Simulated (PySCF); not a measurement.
Gas-phase reaction: c-Si3H6 ⇌ 2 SiH + SiH4

Energies from PySCF, thermal terms from the rigid-rotor harmonic-oscillator model, ideal gas at 1 bar. † marks an energy on the PBE0/def2-TZVP geometry and frequencies; other levels use their own. MP2 and CCSD(T) freeze the core. 6-31G* has spherical d functions here. Open shells (unrestricted): SiH (multiplicity 2); the rest are closed-shell singlets. Spin-orbit splitting is ignored; it lowers the true energy and changes the entropy of SiH. B3LYP is the form with VWN-RPA correlation. c-Si3H6: computed as isolated molecules; such fragments, hydroxides, amides, oligomers or adducts are transient or little studied in the gas. MP2 isn't extrapolated to the basis-set limit. CCSD(T) isn't extrapolated to the basis-set limit. Warning, large T1 diagnostic: SiH (CCSD(T)/def2-TZVPP†).

```tsv
level	ΔH°(298 K), kJ
B3LYP/6-31G*	___
CCSD(T)/def2-TZVPP†	490
HF/def2-TZVP†	349
MP2/def2-SVP†	488
PBE0/def2-SVP†	___
LDA/def2-TZVP†	___
```

Task: Fill in the missing entries.

Result: 
- B3LYP/6-31G*, ΔH°(298 K), kJ: 465
- PBE0/def2-SVP†, ΔH°(298 K), kJ: 537
- LDA/def2-TZVP†, ΔH°(298 K), kJ: 637
